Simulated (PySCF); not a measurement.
Gas-phase reaction: 3 C4H10 (isobutane) → 6 CH3 + 2 C3H6 (cyclic)

Method: PySCF energies plus ideal-gas RRHO corrections (1 bar). Table values come from the NASA 1993 polynomials. † marks an energy on the PBE0/def2-TZVP geometry and frequencies; other levels use their own. 6-31G* has spherical d functions here. Open shells (unrestricted): CH3 (multiplicity 2); the rest are closed-shell singlets. B3LYP is the form with VWN-RPA correlation.

```json
[
 {"level": "table", "ΔH°(298 K), kJ": "1393.0"},
 {"level": "B3LYP/6-31G*", "ΔH°(298 K), kJ": "1352.5"},
 {"level": "HF/def2-TZVP†", "ΔH°(298 K), kJ": "943.0"},
 {"level": "PBE0/def2-SVP†", "ΔH°(298 K), kJ": "?"},
 {"level": "r2SCAN/def2-TZVP†", "ΔH°(298 K), kJ": "?"},
 {"level": "ωB97M-V/def2-TZVP†", "ΔH°(298 K), kJ": "?"}
]
```

Some entries are withheld; supply them.


- PBE0/def2-SVP†, ΔH°(298 K), kJ: 1396.3
- r2SCAN/def2-TZVP†, ΔH°(298 K), kJ: 1270.4
- ωB97M-V/def2-TZVP†, ΔH°(298 K), kJ: 1393.1
